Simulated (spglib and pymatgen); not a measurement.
Data:

```xyz
26
Lattice="-4.3722 4.3722 4.3722 4.3722 -4.3722 4.3722 4.3722 4.3722 -4.3722" Properties=species:S:1:pos:R:3 pbc="T T T"
Zn     0.9574     0.9574     0.9574
Zn    -3.4148     3.4148     3.4148
Zn     3.4148     3.4148    -3.4148
Zn     3.4148    -3.4148     3.4148
Zn     2.7413     0.3035     2.7413
Zn     4.6758     1.6309     1.6309
Zn     6.0032    -0.3035     2.7413
Zn    -0.3035     2.7413     6.0032
Zn     2.7413    -0.3035     6.0032
Zn     0.3035     2.7413     2.7413
Zn     1.6309     4.6758     1.6309
Zn    -0.3035     6.0032     2.7413
Zn     2.7413     2.7413     0.3035
Zn     2.7413     6.0032    -0.3035
Zn     6.0032     2.7413    -0.3035
Zn     1.6309     1.6309     4.6758
Cu     2.8650     2.8650     2.8650
Cu     7.2373     1.5072     1.5072
Cu     1.5072     1.5072     7.2373
Cu     1.5072     7.2373     1.5072
Cu     5.6337     0.0000     0.0000
Cu     0.0000     3.1108     0.0000
Cu     3.1108     0.0000     0.0000
Cu     0.0000     5.6337     0.0000
Cu     0.0000     0.0000     3.1108
Cu     0.0000     0.0000     5.6337
```

Task: Determine the space group and list the independent atoms.

Result: Cubic, point group -43m, Pearson symbol cI52; the primitive cell holds 26 atoms. Sites, in one of the equivalent choices of origin:

Space group I-43m (No. 217); a = 8.7445 Å, b = 8.7445 Å, c = 8.7445 Å, α = 90.00°, β = 90.00°, γ = 90.00°

```csv
atom,site,symmetry,x,y,z
Zn,8c,.3m,0.1095,0.1095,0.1095
Zn,24g,..m,0.0347,0.3135,0.3135
Cu,8c,.3m,0.3276,0.3276,0.3276
Cu,12e,2.mm,0.0000,0.0000,0.3557
```

Coordinates from mp-1368 of the Materials Project (computed, not measured). (spglib and pymatgen; tolerance 0.01 Å.)
